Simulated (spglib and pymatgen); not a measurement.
NdAl3(BO3)4: one structure

Space group C2/c (No. 15); a = 7.331 Å, b = 9.433 Å, c = 11.252 Å, α = γ = 90.00°, β = 103.55°

| atom | site | symmetry | x | y | z |
|---|---|---|---|---|---|
| Nd | 4e | 2 | 0.0000 | 0.0365 | 0.7500 |
| Al | 4e | 2 | 0.0000 | 0.4115 | 0.2500 |
| Al | 8f | 1 | 0.0550 | 0.2502 | 0.0282 |
| B | 8f | 1 | 0.2516 | 0.0287 | 0.5057 |
| B | 8f | 1 | 0.3067 | 0.1858 | 0.2778 |
| O | 8f | 1 | 0.3124 | 0.0427 | 0.2577 |
| O | 8f | 1 | 0.0623 | 0.2417 | 0.6373 |
| O | 8f | 1 | 0.0952 | 0.0980 | 0.4385 |
| O | 8f | 1 | 0.0956 | 0.3978 | 0.4257 |
| O | 8f | 1 | 0.2500 | 0.3806 | 0.0033 |
| O | 8f | 1 | 0.1595 | 0.2633 | 0.2050 |

### Question
Which reflections appear in the electron diffraction pattern down [211]?

### Answer
one of each Friedel pair, out to 0.67 1/Å (kinematic intensities, thin crystal, no double diffraction; above 0.5 % of the strongest):

| hkl | g (1/Å) | d (Å) | I (%) |
|---|---|---|---|
| 1 -1 -1 | 0.182 | 5.482 | 0.5 |
| 0 2 -2 | 0.280 | 3.572 | 14 |
| 2 -2 -2 | 0.365 | 2.741 | 100 |
| 1 -3 1 | 0.368 | 2.720 | 4.9 |
| 2 0 -4 | 0.405 | 2.467 | 14 |
| 2 -4 0 | 0.509 | 1.967 | 4.4 |
| 3 -3 -3 | 0.547 | 1.827 | 3.4 |
| 1 3 -5 | 0.547 | 1.827 | 2.1 |
| 0 4 -4 | 0.560 | 1.786 | 3.5 |
| 2 2 -6 | 0.594 | 1.684 | 27 |
| 1 -5 3 | 0.628 | 1.593 | 0.7 |
| 3 -5 -1 | 0.670 | 1.493 | 13 |

Coordinates from mp-6535 of the Materials Project (computed, not measured). By spglib and pymatgen, symprec 0.01 Å.
